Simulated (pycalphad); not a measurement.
## Effect of Mg content in Cu-Mg

Source of the numbers: pycalphad with the COST 507 light-alloy database (1999); pressure 1 atm. These are 1990s assessments: newer ones move some temperatures and phases. Phase fractions are per mole of atoms.

```tsv
alloy	liquidus (K)	first solid	solidus (K)	phases at 675 K
Cu-13.88Mg (at.%)	1139	FCC_A1	999	FCC_A1 0.64, LAVES_C15 0.36
Cu-55.5Mg (at.%)	886	LAVES_C15	825	CUMG2 0.66, LAVES_C15 0.34
Cu-83.25Mg (at.%)	765	CUMG2	760	CUMG2 0.50, HCP_A3 0.50
```

Database names, with the compositions (at.%) that they take in these runs: LAVES_C15: Cu 64-69 Mg 31-36; CUMG2: Mg 67 Cu 33. FCC_A1 is fcc; HCP_A3 is hcp.
